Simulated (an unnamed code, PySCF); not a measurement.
The pair A = PH3 (SMILES P) (first 4 atoms), B = CH4O (SMILES CO); geometry from B3LYP-D3(BJ)/def2-TZVP.
(charge 0, multiplicity 1):
```xyz
10

P     -0.421     0.099     0.323
H     -1.768     0.275    -0.075
H      0.044     1.262    -0.337
H     -0.101    -0.772    -0.746
C     -0.347     0.458     4.336
O      0.318    -0.613     3.692
H      0.068     1.434     4.056
H     -0.210     0.325     5.409
H     -1.424     0.465     4.127
H      0.200    -0.509     2.738
```

Cores are frozen in the correlated methods. CBS: X⁻³ extrapolation of the correlation energy, Hartree–Fock from the larger set. MP2 and its Hartree–Fock in aug-cc-pV(T+d)Z are density fitted.

Codes used: unnamed code (Gaussian orbitals); PySCF for the dispersion terms. Each number belongs to the level named beside it.

The monomers are drawn apart, rigid, along the line of their centres of mass. Counterpoise-corrected interaction energies (kcal/mol):

| level | R = 4.778 Å | R = 5.804 Å |
|---|---|---|
| PBE/def2-TZVPPD | -1.2983 | -0.4681 |
| PBE-D3(BJ)/def2-TZVPPD | -1.6164 | -0.5723 |
| wB97M-V/def2-TZVPPD | -1.3485 | -0.5098 |
| MP2/CBS(aug-cc-pV(D+d)Z, aug-cc-pV(T+d)Z) + ΔCCSD(T)/aug-cc-pV(D+d)Z | -1.3596 | -0.5038 |

Task: R is the distance of the centres of mass. Find the local exponent m of E ∝ R⁻ᵐ between the two points.

Result: 
m = ln(E₁/E₂)/ln(R₂/R₁): PBE/def2-TZVPPD 5.2; PBE-D3(BJ)/def2-TZVPPD 5.3; wB97M-V/def2-TZVPPD 5.0; MP2/CBS(aug-cc-pV(D+d)Z, aug-cc-pV(T+d)Z) + ΔCCSD(T)/aug-cc-pV(D+d)Z 5.1. For scale, two fixed dipoles give m = 3, dipole and quadrupole 4, quadrupoles 5, and dispersion or dipole-induced dipole 6 at long range; at these distances several terms mix, and what is left of overlap and damping shifts m, so it need not match one of them.

The unnamed code is an electronic-structure program.
